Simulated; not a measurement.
# Se on Ir(111): change of the work function, part 3 of 4

Aim: the work function of Ir(111) at several coverages of Se (fcc site), and the dipole that each adsorbate carries.

Plane-wave DFT, PBE, built-in PAW.

So far, work function, upper face (eV): step 2 (the clean slab) 5.49; step 3 (37 atoms, coverage 0.111 ML, cell 3x3) 5.02.

### Step 4. Adsorbate added, k-mesh 6×6×1, coverage 0.25 ML

System of this step: Se/Ir(111). The cell holds 17 atoms: 16 Ir and 1 Se. Cell: a = 5.431 Å, b = 5.431 Å, c = 26.819 Å, α = 90.0°, β = 90.0°, γ = 60.0°. Vacuum lies along c.

Another coverage, to see how the dipoles act on each other as their distance changes.

File input.yaml:

```yaml
crystal:
  lattice:
    - [5.4305800796, 0.0, 0.0]
    - [2.7152900398, 4.7030203062, 0.0]
    - [0.0, 0.0, 26.8191686123]
  atoms:
    - { symbol: Ir, position: [0.0, 0.0, 0.3355808724] }
    - { symbol: Ir, position: [0.1666666667, 0.1666666667, 0.4182465607] }
    - { symbol: Ir, position: [0.3333333333, 0.3333333333, 0.5008160157] }
    - { symbol: Ir, position: [0.0, 0.0, 0.5829890966] }
    - { symbol: Ir, position: [0.0, 0.5, 0.3355808724] }
    - { symbol: Ir, position: [0.1666666667, 0.6666666667, 0.4182465607] }
    - { symbol: Ir, position: [0.3333333333, 0.8333333333, 0.5008160157] }
    - { symbol: Ir, position: [0.0, 0.5, 0.5829890966] }
    - { symbol: Ir, position: [0.5, 0.0, 0.3355808724] }
    - { symbol: Ir, position: [0.6666666667, 0.1666666667, 0.4182465607] }
    - { symbol: Ir, position: [0.8333333333, 0.3333333333, 0.5008160157] }
    - { symbol: Ir, position: [0.5, 0.0, 0.5829890966] }
    - { symbol: Ir, position: [0.5, 0.5, 0.3355808724] }
    - { symbol: Ir, position: [0.6666666667, 0.6666666667, 0.4182465607] }
    - { symbol: Ir, position: [0.8333333333, 0.8333333333, 0.5008160157] }
    - { symbol: Ir, position: [0.5, 0.5, 0.5829890966] }
    - { symbol: Se, position: [0.1666666667, 0.1666666667, 0.6644191276] }
kpoints:
  mp_grid: { grid: [6, 6, 1] }
hamiltonian:
  xc: pbe
scf:
  occupations: { method: fermi_dirac, width: 0.1 }
  convergence: { dr2_threshold: 1.0e-08 }
efield:
  axis: 3
  dipole_correction: true
  ramp_position: 0.97
  ramp_width: 0.06
relax:
  f_tol: 0.02
  max_steps: 60
  constraints: [{ sites: [0, 1, 4, 5, 8, 9, 12, 13] }]
output:
  dos: { projected: true, e_range: [-8, 4] }
  write_potential: true
  write_density: true
  volumetric_format: npy
  elf: true
```

Run with:

```bash
> dft run input.yaml --threads 4 --pin off --max-ram 16384MiB --backend cpu --events-out ev --progress --plain --runs-dir out
```

Numbers of over 12 decimals in the logs are rounded to 6 here.

What it wrote:

```text
[...]
Crystal: 17 atoms, lattice volume = 684.965 Å³
Basis set: ecut = 420 eV, 13331 PW (Γ), exchange–correlation on 80×80×360 points (8 copies of the dense FFT grid, shifted against one another)
Bands: 173, of which v1, the nominal top of the filled ones, is band 144 counted from 1 (143 counted from 0)
Symmetry: 6 space group operations
[...]
k-points: 7 of 36 (time reversal used)
[...]
SCF iter   1: F=—  HF=-196428.845166 eV  |F-HF|=—  |Δ(HF+E_count)|=         —  Δρ=9.03e-3  dr2=7.13e0  ethr=1.77e-3  p=0.146 e·Å  D=3.85e-2 V/Å  ΔV_dip=-1.03 eV  dr2_dipole=2.10e0  V_vac-E_F(+/−)=4.24/5.27 eV  ⟨swp⟩=7.7  Hψ=5113  notcnv=0  defer=23
[...]
SCF iter  10: F=-196428.700887 eV  HF=-196428.700887 eV  |F-HF|=3.76e-8  |Δ(HF+E_count)|=   1.50e-7  Δρ=7.26e-7  dr2=5.29e-9  ethr=3.47e-12  p=0.089 e·Å  D=2.36e-2 V/Å  ΔV_dip=-0.63 eV  dr2_dipole=5.05e-11  V_vac-E_F(+/−)=4.88/5.52 eV  ⟨swp⟩=17.1  Hψ=9388  notcnv=0
SCF 1 converged in 10 iterations: F = -196428.700887 eV  dr2 = 5.29e-9
[...]
relax step   1: F+E_penalty+E_count = -196428.70088662 eV  Δ(F+E_penalty+E_count) = +0.000e0 eV  max|allowed force component| = 2.720e0 eV/Å  Δτ_max = 0.0000 Å  (10 SCF iters, accepted)
[...]
SCF iter   1: F=—  HF=-196429.201698 eV  |F-HF|=—  |Δ(HF+E_count)|=         —  Δρ=4.86e-3  dr2=3.79e-1  ethr=1.04e-4  p=0.089 e·Å  D=2.36e-2 V/Å  ΔV_dip=-0.63 eV  dr2_dipole=3.88e-3  V_vac-E_F(+/−)=4.89/5.52 eV  ⟨swp⟩=2.0  Hψ=4373  notcnv=0  defer=37
[...]
eigensolver tolerance schedule calibrated: the retry pair's looser diagonalisation under-reported the residual by θ = 0.21 (0.14/decade); ethr = c·dr2/N_el runs at the constant in force after the calibration composes with the one it found (an armed cap, an earlier calibration), c = 5.1e-2
[...]
SCF iter   2: F=—  HF=-196429.178538 eV  |F-HF|=—  |Δ(HF+E_count)|=   2.32e-2  Δρ=2.05e-3  dr2=4.47e-2  ethr=6.77e-5  p=0.128 e·Å  D=3.38e-2 V/Å  ΔV_dip=-0.91 eV  dr2_dipole=7.82e-4  V_vac-E_F(+/−)=4.61/5.51 eV  ⟨swp⟩=2.4  Hψ=2007  notcnv=0  defer=37
[...]
SCF iter  10: F=-196429.167160 eV  HF=-196429.167160 eV  |F-HF|=1.64e-8  |Δ(HF+E_count)|=   8.45e-8  Δρ=4.03e-7  dr2=2.46e-9  ethr=1.79e-12  p=0.119 e·Å  D=3.16e-2 V/Å  ΔV_dip=-0.85 eV  dr2_dipole=3.43e-12  V_vac-E_F(+/−)=4.67/5.51 eV  ⟨swp⟩=15.4  Hψ=8764  notcnv=0
SCF 2 converged in 10 iterations: F = -196429.167160 eV  dr2 = 2.46e-9
relax step   2: F+E_penalty+E_count = -196429.16716006 eV  Δ(F+E_penalty+E_count) = -4.663e-1 eV  max|allowed force component| = 6.534e-1 eV/Å  Δτ_max = 0.1996 Å  (10 SCF iters, accepted)
SCF iter   1: F=—  HF=-196429.203013 eV  |F-HF|=—  |Δ(HF+E_count)|=         —  Δρ=2.39e-3  dr2=4.23e-2  ethr=3.51e-4  p=0.119 e·Å  D=3.16e-2 V/Å  ΔV_dip=-0.85 eV  dr2_dipole=6.83e-3  V_vac-E_F(+/−)=4.67/5.51 eV  ⟨swp⟩=4.3  Hψ=2474  notcnv=0  defer=36
[...]
SCF iter   9: F=-196429.196688 eV  HF=-196429.196688 eV  |F-HF|=1.33e-8  |Δ(HF+E_count)|=   6.61e-8  Δρ=4.80e-7  dr2=3.33e-9  ethr=3.47e-12  p=0.124 e·Å  D=3.28e-2 V/Å  ΔV_dip=-0.88 eV  dr2_dipole=2.87e-10  V_vac-E_F(+/−)=4.63/5.51 eV  ⟨swp⟩=15.3  Hψ=9030  notcnv=0
SCF 3 converged in 9 iterations: F = -196429.196688 eV  dr2 = 3.33e-9
relax step   3: F+E_penalty+E_count = -196429.19668846 eV  Δ(F+E_penalty+E_count) = -2.953e-2 eV  max|allowed force component| = 1.637e-1 eV/Å  Δτ_max = 0.0956 Å  (9 SCF iters, accepted)
[...]
relax step   4: F+E_penalty+E_count = -196429.20008055 eV  Δ(F+E_penalty+E_count) = -3.392e-3 eV  max|allowed force component| = 2.981e-2 eV/Å  Δτ_max = 0.0236 Å  (8 SCF iters, accepted)
SCF iter   1: F=—  HF=-196429.199653 eV  |F-HF|=—  |Δ(HF+E_count)|=         —  Δρ=2.29e-4  dr2=1.58e-3  ethr=2.26e-6  p=0.124 e·Å  D=3.28e-2 V/Å  ΔV_dip=-0.88 eV  dr2_dipole=4.97e-4  V_vac-E_F(+/−)=4.63/5.51 eV  ⟨swp⟩=2.3  Hψ=2034  notcnv=0  defer=2
[...]
SCF iter   7: F=-196429.200285 eV  HF=-196429.200285 eV  |F-HF|=1.27e-8  |Δ(HF+E_count)|=   4.74e-8  Δρ=3.20e-7  dr2=1.03e-9  ethr=3.47e-12  p=0.124 e·Å  D=3.27e-2 V/Å  ΔV_dip=-0.88 eV  dr2_dipole=8.65e-12  V_vac-E_F(+/−)=4.63/5.51 eV  ⟨swp⟩=12.6  Hψ=8712  notcnv=0
SCF 5 converged in 7 iterations: F = -196429.200285 eV  dr2 = 1.03e-9
relax step   5: F+E_penalty+E_count = -196429.20028453 eV  Δ(F+E_penalty+E_count) = -2.040e-4 eV  max|allowed force component| = 6.469e-3 eV/Å  Δτ_max = 0.0040 Å  (7 SCF iters, accepted)
[...]
SCF converged after 7 iterations
Free energy (F): -196429.200285 eV
[...]
Internal energy: -196428.616097 eV  (E = F + TS)
E sigma→0 (E₀):  -196428.908191 eV
Entropy (-TS):   -0.584188 eV (-34.364 meV/atom)
Fermi energy:    5.589255 eV
Dipole field:    D = 0.032748 V/Å  (p = 0.123964 e·Å, saw-weighted, corrected)
Work function:   Φ+ = 4.6284 eV   Φ− = 5.5067 eV
[...]
--- Forces (eV/Å), atoms counted from 1 ---
  atom   1  Ir    -0.00879129    -0.00507566     0.12132076
  atom   2  Ir    -0.00000000    -0.00000000     0.06366668
  atom   3  Ir     0.00066079     0.00038151    -0.00133769
  atom   4  Ir    -0.00560274    -0.00323474    -0.00066475
  atom   5  Ir    -0.00000000     0.01015131     0.12132076
  atom   6  Ir     0.05382212    -0.03107421    -0.23292070
  atom   7  Ir     0.00000000    -0.00076301    -0.00133769
  atom   8  Ir     0.00000000     0.00646949    -0.00066475
  atom   9  Ir     0.00879129    -0.00507566     0.12132076
  atom  10  Ir    -0.00000000     0.06214843    -0.23292070
  atom  11  Ir    -0.00066079     0.00038151    -0.00133769
  atom  12  Ir     0.00560274    -0.00323474    -0.00066475
  atom  13  Ir    -0.00000000    -0.00000000     0.27205906
  atom  14  Ir    -0.05382212    -0.03107421    -0.23292070
  atom  15  Ir    -0.00000000    -0.00000000     0.00223302
  atom  16  Ir     0.00000000     0.00000000     0.00326201
  atom  17  Se     0.00000000     0.00000000    -0.00040707
  max |Σ_I F_I| component: 6.53e-6 eV/Å
--- Band table (eV; the first three rows and the last of 7) ---
  k-point 0: bands = [... 140 lower, 6.1482, 6.2272, 6.2272, 6.3131, 6.3131, 6.5709, 6.5992, 6.5992, ... 25 higher]
  k-point 1: bands = [... 140 lower, 5.8689, 5.9425, 6.0341, 6.0843, 6.1104, 6.1840, 6.2118, 6.3082, ... 25 higher]
  k-point 2: bands = [... 140 lower, 5.0473, 5.1990, 5.2869, 5.3348, 5.5291, 5.6234, 5.6626, 5.7440, ... 25 higher]
  k-point 6: bands = [... 140 lower, 5.1415, 5.2496, 5.3033, 5.3080, 5.4614, 5.6034, 5.6251, 5.7291, ... 25 higher]
--- Relaxed structure (5 steps of the walk, 5 accepted, 0 SCFs on fresh bases) ---
  F+E_penalty+E_count = -196429.20028453 eV   max|allowed force component| = 6.469e-3 eV/Å
  atoms:
    - { symbol: Ir, position: [-1.7959490104491818e-17, -1.795949010449182e-17, 0.335581] }
    - { symbol: Ir, position: [0.166667, 0.166667, 0.4182465607] }
    - { symbol: Ir, position: [0.333181, 0.333181, 0.501217] }
    - { symbol: Ir, position: [-0.00305314, -0.00305314, 0.584608] }
    - { symbol: Ir, position: [0.0, 0.500000, 0.335581] }
    - { symbol: Ir, position: [0.166667, 0.666667, 0.4182465607] }
    - { symbol: Ir, position: [0.333181, 0.833639, 0.501217] }
    - { symbol: Ir, position: [-0.00305314, 0.506106, 0.584608] }
    - { symbol: Ir, position: [0.500000, -1.795949010449182e-17, 0.335581] }
    - { symbol: Ir, position: [0.666667, 0.166667, 0.4182465607] }
    - { symbol: Ir, position: [0.833639, 0.333181, 0.501217] }
    - { symbol: Ir, position: [0.506106, -0.00305314, 0.584608] }
    - { symbol: Ir, position: [0.5, 0.500000, 0.335581] }
    - { symbol: Ir, position: [0.666667, 0.666667, 0.4182465607] }
    - { symbol: Ir, position: [0.833333, 0.833333, 0.501199] }
    - { symbol: Ir, position: [0.5, 0.500000, 0.582881] }
    - { symbol: Se, position: [0.166667, 0.166667, 0.654247] }
```

Wall time 2.2 min (4 threads of Arm Neoverse V1, shared host); peak memory 2.9 GiB.

The steps of the relaxation:

| step | energy less that of the first step (eV) | largest force component (eV/Å) |
| --- | --- | --- |
| 1 | 0.0000 | 2.7200 |
| 2 | -0.4663 | 0.6534 |
| 3 | -0.4958 | 0.1637 |
| 4 | -0.4992 | 0.0298 |
| 5 | -0.4994 | 0.0065 |

The run keeps the 6 symmetry operations that it works with, so distortions that break them were not tested.

The atoms that moved most (Å):

| atom | dx | dy | dz | length |
| --- | --- | --- | --- | --- |
| Se17 | 0.000 | 0.000 | -0.273 | 0.273 |
| Ir8 | 0.000 | 0.029 | 0.043 | 0.052 |
| Ir4 | -0.025 | -0.014 | 0.043 | 0.052 |
| Ir12 | 0.025 | -0.014 | 0.043 | 0.052 |
| Ir7 | 0.000 | 0.001 | 0.011 | 0.011 |
| Ir11 | 0.001 | -0.001 | 0.011 | 0.011 |
| Ir3 | -0.001 | -0.001 | 0.011 | 0.011 |
| Ir15 | 0.000 | 0.000 | 0.010 | 0.010 |

Final coordinates:

```cif
data_structure
_symmetry_space_group_name_H-M 'P 1'
_symmetry_Int_Tables_number 1
_cell_length_a 5.4306
_cell_length_b 5.4306
_cell_length_c 26.8192
_cell_angle_alpha 90.000
_cell_angle_beta 90.000
_cell_angle_gamma 60.000
_cell_volume 684.97
loop_
_atom_site_label
_atom_site_type_symbol
_atom_site_fract_x
_atom_site_fract_y
_atom_site_fract_z
_atom_site_occupancy
Ir1 Ir 0.00000 0.00000 0.33558 1
Ir2 Ir 0.16667 0.16667 0.41825 1
Ir3 Ir 0.33318 0.33318 0.50122 1
Ir4 Ir 0.99695 0.99695 0.58461 1
Ir5 Ir 0.00000 0.50000 0.33558 1
Ir6 Ir 0.16667 0.66667 0.41825 1
Ir7 Ir 0.33318 0.83364 0.50122 1
Ir8 Ir 0.99695 0.50611 0.58461 1
Ir9 Ir 0.50000 0.00000 0.33558 1
Ir10 Ir 0.66667 0.16667 0.41825 1
Ir11 Ir 0.83364 0.33318 0.50122 1
Ir12 Ir 0.50611 0.99695 0.58461 1
Ir13 Ir 0.50000 0.50000 0.33558 1
Ir14 Ir 0.66667 0.66667 0.41825 1
Ir15 Ir 0.83333 0.83333 0.50120 1
Ir16 Ir 0.50000 0.50000 0.58288 1
Se17 Se 0.16667 0.16667 0.65425 1
```

This step gave:

| Item | Value |
| --- | --- |
| energy at zero smearing | -196428.9082 eV |
| work function, upper face | 4.628 eV |
| work function, lower face | 5.507 eV |
| dipole along the normal | 0.1240 e·Å |
| step between the vacuum levels | -0.8783 eV |

The density of states has structure finer than the step of the table below, so its rows give means over 0.25 eV, whole bins alone (the curve runs from -8 to 1.98 eV). Peaks (eV: height): -5.440: 36.1, -4.120: 36.9, -3.940: 58.8, -3.370: 39.5, -3.190: 42.3, -3.040: 39.6, -2.950: 53.0.

The density of states by energy, zero at the Fermi level; means over each step:

| energy (eV) | density of states (states/eV a cell) |
| --- | --- |
| -7.75 | 3.28 |
| -7.50 | 10.4 |
| -7.25 | 11.4 |
| -7.00 | 13.1 |
| -6.75 | 17.0 |
| -6.50 | 19.9 |
| -6.25 | 20.9 |
| -6.00 | 16.5 |
| -5.75 | 13.0 |
| -5.50 | 17.8 |
| -5.25 | 16.7 |
| -5.00 | 15.0 |
| -4.75 | 21.3 |
| -4.50 | 16.2 |
| -4.25 | 17.6 |
| -4.00 | 26.0 |
| -3.75 | 21.9 |
| -3.50 | 28.7 |
| -3.25 | 28.8 |
| -3.00 | 31.9 |
| -2.75 | 16.6 |
| -2.50 | 15.4 |
| -2.25 | 16.1 |
| -2.00 | 21.0 |
| -1.75 | 17.5 |
| -1.50 | 12.5 |
| -1.25 | 19.7 |
| -1.00 | 20.2 |
| -0.75 | 20.2 |
| -0.50 | 19.8 |
| -0.25 | 16.2 |
| 0.00 | 18.0 |
| 0.25 | 17.3 |
| 0.50 | 23.4 |
| 0.75 | 21.6 |
| 1.00 | 19.9 |
| 1.25 | 13.7 |
| 1.50 | 9.94 |
| 1.75 | 6.17 |

Projected DOS per atom over height of the atomic layer and energy from the Fermi level. Layers: Ir4 Ir4 Ir4 Ir4 Se from below.

Ten even steps from '0' (0.12 states/eV) to '9' (2.18 states/eV), each cell a mean:
```
10001
22342
46642
66540
53341
64351
64350
53451
64452
53352
74342
96682
66662
45555
34545
34342
34342
35420
36641
15520
14410
01100
```
Columns: height of the atomic layer (Å) from 9 to 17.5 (not evenly spaced); rows upwards: energy from the Fermi level (eV) from -7.96 to 1.95.

Electrostatic potential energy in the ca plane at fractional y = 0.167, with atoms of Ir and Se within 0.2 Å of it. With pseudopotentials it is smooth inside the atoms' cores, unlike the true potential.

Ten even steps from '0' (-44 eV) to '9' (11 eV), each cell a mean:
```
43478888889853368864368888999999999999999999
53478887888853368864468999999999999999999999
76788742368876688886689999999999999999999999
88888400027888899998899999999999999999999999
99997200016899999999999999999999999999999999
88888400027888889988889999999999999999999999
65688753468876678876679999999999999999999999
43478888889853368863368999999999999999999999
53478887888853368864468888899999999999999999
76788742368876688887778655689999999999999999
88888400027888899998887567569999999999999999
99997200016899999999886577658999999999999999
88888400027888889988887566569999999999999999
65688753468876678876678755689999999999999999
```
Columns run along c (16.0 Å, from fractional 0.32 to 0.92 of the cell; values clipped at the 3rd and 97th percentile), rows up along a (5.4 Å). Atoms in or near the plane, at fractional coordinates: Ir at (0.42, 0.17), Ir at (0.42, 0.67), Se at (0.65, 0.17).

ELF in the ca plane at fractional y = 0.167, with atoms of Ir and Se within 0.2 Å of it. It is the smooth field of the valence electrons, not physical close to the nuclei.

Values, 8 rows by 16 columns, each cell a mean:
```
0.42 0.29 0.30 0.29 0.37 0.35 0.33 0.40 0.37 0.55 0.35 0.05 0.00 0.00 0.00 0.00
0.31 0.29 0.47 0.38 0.31 0.29 0.27 0.32 0.23 0.10 0.04 0.01 0.00 0.00 0.00 0.00
0.32 0.29 0.56 0.48 0.30 0.25 0.21 0.35 0.23 0.03 0.00 0.00 0.00 0.00 0.00 0.00
0.31 0.29 0.49 0.39 0.30 0.28 0.26 0.33 0.23 0.09 0.03 0.00 0.00 0.00 0.00 0.00
0.42 0.29 0.30 0.29 0.37 0.35 0.33 0.40 0.36 0.53 0.33 0.05 0.00 0.00 0.00 0.00
0.31 0.29 0.47 0.38 0.31 0.29 0.26 0.29 0.58 0.77 0.69 0.15 0.01 0.00 0.00 0.00
0.32 0.30 0.56 0.48 0.30 0.24 0.20 0.30 0.49 0.53 0.79 0.21 0.01 0.00 0.00 0.00
0.31 0.29 0.49 0.39 0.30 0.28 0.26 0.29 0.59 0.75 0.70 0.16 0.01 0.00 0.00 0.00
```
Columns run along c (16.0 Å, from fractional 0.32 to 0.92 of the cell), rows up along a (5.4 Å). Atoms in or near the plane, at fractional coordinates: Ir at (0.42, 0.17), Ir at (0.42, 0.67), Se at (0.65, 0.17).

Valence density in the ca plane at fractional y = 0.167, with atoms of Ir and Se within 0.2 Å of it. It is the smooth field of the valence electrons, not physical close to the nuclei.

Ten steps, logarithmic in the rise over the least value, from '0' (0 e/Å³) to '9' (31 e/Å³), each cell a mean:
```
34321112111234321223431111100000000000000000
34321112211234321223321100000000000000000000
22211244431122221122221000000000000000000000
11112367642111111111110000000000000000000000
11112467752111111111110000000000000000000000
11111366642111111111111000000000000000000000
23221234321122221123321000000000000000000000
34321112111234321234431100000000000000000000
34321112211234321123321111100000000000000000
22211244431122221112222233210000000000000000
11112367642111111111112478521000000000000000
11112467752111110011112599731000000000000000
11111366642111111111112367521000000000000000
23221234321123221122222223210000000000000000
```
Columns run along c (16.0 Å, from fractional 0.32 to 0.92 of the cell), rows up along a (5.4 Å). Atoms in or near the plane, at fractional coordinates: Ir at (0.42, 0.17), Ir at (0.42, 0.67), Se at (0.65, 0.17).

The relaxation took 5 steps and lowered the energy by 0.50 eV; the largest force on the free atoms ends at 0.0065 eV/Å.

By hand: a sheet of dipoles makes a step −p/(ε₀A) in the electron's potential. With e/ε₀ = 180.95 V·Å, p = 0.1240 e·Å and A = 25.54 Å², that is −180.95 × (0.1240) / 25.54 = -0.878 eV, and the two vacuum levels of the run differ by -0.878 eV.

The covered face has 4.63 eV, -0.86 eV against the clean one; the bare back face has moved by +0.01 eV, a measure of how thin the slab is.

### Step 5. The covered slab, k-mesh 6×6×1, coverage 0.5 ML

System of this step: Se/Ir(111). The cell holds 18 atoms: 16 Ir and 2 Se. Its edges and angles: a = 5.431 Å, b = 5.431 Å, c = 26.819 Å, α = 90.0°, β = 90.0°, γ = 60.0°. Vacuum lies along c.

Another coverage, to see how the dipoles act on each other as their distance changes.

input.yaml, as its differences from that of step 4:

```diff
@@ -23,2 +23,3 @@
     - { symbol: Se, position: [0.1666666667, 0.1666666667, 0.6644191276] }
+    - { symbol: Se, position: [0.6666666667, 0.1666666667, 0.6644191276] }
 kpoints:
```

What it wrote:

```text
[...]
Crystal: 18 atoms, lattice volume = 684.965 Å³
Basis set: ecut = 420 eV, 13331 PW (Γ), exchange–correlation on 80×80×360 points (8 copies of the dense FFT grid, shifted against one another)
Bands: 183, of which v1, the nominal top of the filled ones, is band 152 counted from 1 (151 counted from 0)
Symmetry: 4 space group operations
[...]
- { symbol: Ir, position: [0.500000, 0.5, 0.335581] }
    - { symbol: Ir, position: [0.666667, 0.6666666667, 0.4182465607] }
    - { symbol: Ir, position: [0.834002, 0.831997, 0.501669] }
    - { symbol: Ir, position: [0.500813, 0.498374, 0.583806] }
    - { symbol: Se, position: [0.149703, 0.200594, 0.658345] }
    - { symbol: Se, position: [0.649703, 0.200594, 0.658345] }
[key lines of the parts left out:]
SCF converged after 8 iterations
Free energy (F): -201898.669268 eV
Fermi energy:    6.260403 eV
Dipole field:    D = 0.051312 V/Å  (p = 0.194233 e·Å, saw-weighted, corrected)
Work function:   Φ+ = 4.1130 eV   Φ− = 5.4892 eV
```

The job ended after 4 min (4 threads; peak memory 3.5 GiB).

(Part 3 of 4 ends here.)

[Logs are printed without paths, hosts, clocks, repeated set-up lines and the standing remarks that a program may print on its own settings, such as how far it seeks lower states.]

[Hosts, paths, dates, database ids (printed as entryN), source tags and the programs' standing remarks are cut or masked in the printed files.]

[Maps of the electrostatic potential energy from the program leave out the sawtooth potential of an applied field or a dipole correction, so their vacuum need not be flat; planar profiles and work functions include it.]

[The density of states shown here was stored with 400 of the rows of the run's finer table, so its peaks can read low, often by over a quarter, or be missed, and its means over a window can be off by a tenth or more.]
